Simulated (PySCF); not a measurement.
Gas-phase reaction: C3H4 (allene) + C2H5OH = CH3OH + C4H6 (butadiene)

Method: PySCF energies (xtb for GFN2) plus ideal-gas RRHO corrections (1 bar). The comparison is the NASA 1993 polynomial table, which mixes measured and estimated data. † marks an energy on the PBE0/def2-TZVP geometry and frequencies; other levels use their own. All species are closed-shell singlets.

Levels: a) HF/def2-TZVP†; b) GFN2-xTB; c) PBE0/def2-TZVP.

**Question.** Order the levels by the distance of their ΔH°(298 K) from the table for this reaction, closest first.

**Answer.** a (+0 kJ), c (+11 kJ), b (+24 kJ)

The table gives -47 kJ. The order holds for this reaction alone, and for the 1993 entries, some of which have been revised since.
